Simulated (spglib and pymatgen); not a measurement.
InNi$_{3}$N structure problem

Given:

```
CELL_PARAMETERS angstrom
      3.83986     0.00000     0.00000
      0.00000     3.83986     0.00000
      0.00000     0.00000     3.83986
ATOMIC_POSITIONS crystal
  In 0.00000 0.00000 0.00000
  Ni 0.50000 0.50000 0.00000
  Ni 0.00000 0.50000 0.50000
  Ni 0.50000 0.00000 0.50000
  N  0.50000 0.50000 0.50000
```

Q: Find the space group, the conventional cell and the occupied Wyckoff positions.

A: Cubic, point group m-3m, Pearson symbol cP5, anti-perovskite structure; the primitive cell holds 5 atoms. Sites, in one of the equivalent choices of origin:

Space group Pm-3m (No. 221); a = b = c = 3.8399 Å, α = β = γ = 90.00°

```csv
atom,site,symmetry,x,y,z
In,1a,m-3m,0.0000,0.0000,0.0000
Ni,3c,4/mm.m,0.0000,0.5000,0.5000
N,1b,m-3m,0.5000,0.5000,0.5000
```

Coordinates from mp-1070713 of the Materials Project (computed, not measured). By spglib and pymatgen, symprec 0.01 Å.
